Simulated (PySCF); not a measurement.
Gas-phase reaction: 2 Ga₂O + 2 H + Ga(OH)₃ ⇌ 5 GaOH

Method: PySCF energies plus ideal-gas RRHO corrections (1 bar). † marks an energy on the PBE0/def2-TZVP geometry and frequencies. Open shells (unrestricted): H (multiplicity 2); the rest are closed-shell singlets. Ga: all electrons, no relativistic terms. Ga(OH)₃, GaOH: computed as isolated molecules; such fragments, hydroxides, amides, oligomers or adducts are transient or little studied in the gas.

ωB97X-V/def2-TZVP† gives ΔH°(298 K) = -242 kJ.

Question: What do ωB97M-V/def2-TZVP†, PBE0/def2-SVP†, LDA/def2-TZVP† give?

Answer: ωB97M-V/def2-TZVP†: -267 kJ; PBE0/def2-SVP†: -225 kJ; LDA/def2-TZVP†: -268 kJ. For scale, ΔH°(298 K) is -242 kJ at this level, -267 kJ at ωB97M-V/def2-TZVP†, and runs from -621 to -136 kJ over the 18 levels computed.
